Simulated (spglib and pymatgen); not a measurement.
Li4H6Ru structure problem

```
Li4H6Ru
1.0
    4.04489     2.33532     3.28663
   -4.04489     2.33532     3.28663
    0.00000    -4.67064     3.28663
Li H Ru
8 12 2
Cartesian
  0.00000   0.00000   2.46497
  0.00000   0.00000   7.39492
  1.55631  -1.97503   5.75160
 -1.55631   1.97503   4.10829
  0.93227   2.33532   5.75160
 -0.93227  -2.33532   4.10829
 -2.48858  -0.36029   5.75160
  2.48858   0.36029   4.10829
  0.43681   1.32279   3.93843
 -0.43681  -1.32279   5.92146
 -1.36398  -0.28311   3.93843
  1.36398   0.28311   5.92146
  0.92717  -1.03968   3.93843
 -0.92717   1.03968   5.92146
  0.92717  -3.63095   4.27814
 -0.92717   3.63095   5.58175
 -3.60808   1.01252   4.27814
  3.60808  -1.01252   5.58175
  2.68091   2.61843   4.27814
 -2.68091  -2.61843   5.58175
  0.00000   0.00000   4.92995
  4.04489   2.33532   3.28663
```

Q: Compute the reciprocal basis b1, b2, b3 (a_i·b_j = 2π δ_ij).

A: rows in 1/Å:
```
 0.7767   0.4484   0.6372
-0.7767   0.4484   0.6372
 0.0000  -0.8968   0.6372
```

Zone volume 1.332 Å⁻³.

Q: How many irreducible k-points remain of a Γ-centred 4×4×4 mesh, with time reversal?

A: 13 of 64.

Q: Give a standard band path and its points in this reciprocal basis.

A: One answer among several that fit: the path of Hinuma et al. (seekpath, lattice type hR2): Γ–L, L–T, T–P_0, P_2–Γ, Γ–F.

```csv
point,k1,k2,k3
Γ,0.0000,0.0000,0.0000
L,0.5000,0.0000,0.0000
T,0.5000,-0.5000,0.5000
P_0,0.4968,-0.5032,0.4968
P_2,0.4968,0.4968,0.4968
F,0.5000,-0.5000,0.0000
```

Structure: Materials Project mp-642847, relaxed with DFT. Analysis: spglib and pymatgen, 0.01 Å.
